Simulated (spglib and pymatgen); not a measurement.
Given:

```xyz
9
Lattice="5.8186 0.0000 0.0000 -2.9093 5.0390 0.0000 0.0000 0.0000 4.7497" Properties=species:S:1:pos:R:3 pbc="T T T"
Rb     0.0000     3.3593     3.3176
Rb     2.9093     1.6797     1.4322
Ge     0.0000     0.0000     0.0000
F      4.5181     0.7508     3.7319
F     -1.6088     4.2882     1.0179
F      2.9093     3.5374     3.7319
F      0.0000     1.5016     1.0179
F      1.3004     0.7508     3.7319
F      1.6088     4.2882     1.0179
```

Task: What is the symmetry of this crystal? Give space group, standard cell and sites.

Result: Trigonal, point group -3m, Pearson symbol hP9; the primitive cell holds 9 atoms. Sites, in one of the equivalent choices of origin:

Space group P-3m1 (No. 164); a = b = 5.8186 Å, c = 4.7497 Å, α = β = 90.00°, γ = 120.00°

```
atom  site  symmetry       x       y       z
----  ----  --------  ------  ------  ------
Rb      2d       3m.  0.6667  0.3333  0.3015
Ge      1a      -3m.  0.0000  0.0000  0.0000
F       6i       .m.  0.1490  0.2980  0.2143
```

The structure is the DFT-relaxed one (GGA, GGA+U or r2SCAN) of Materials Project entry mp-7949. Worked out with spglib and pymatgen to 0.01 Å.
